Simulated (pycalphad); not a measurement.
CALPHAD calculation (pycalphad, COST 507 light-alloy database (1999)), 1 atm. The database dates from 1999; later assessments differ in places, in temperatures and in the compounds included. Amounts are mole fractions of atoms.

### Question
Compare equilibrium and Scheil-Gulliver solidification of Zn-33.9Al (at.%).

### Answer
Both start at the liquidus, 745 K. In full equilibrium the last liquid goes at 658 K (range 87 K), and at 650 K the alloy holds fcc. With no diffusion in the solid (Scheil-Gulliver, steps of 2 K) the liquid lasts to an invariant point at 654 K (range 91 K), where the last 0.46 of it freezes; the solid then holds fcc 0.67, hcp (Zn) 0.33.

```csv
"last step ahead of the change, T (K)",liquid left there,liquid composition there (at.%),solids forming below it
745,1.00,33.9 Al,fcc
654,0.46,11.7 Al,fcc + hcp (Zn)
```
Solids once formed stay as they are in this model, so peritectic reactions do not proceed; the changes are located to one step.
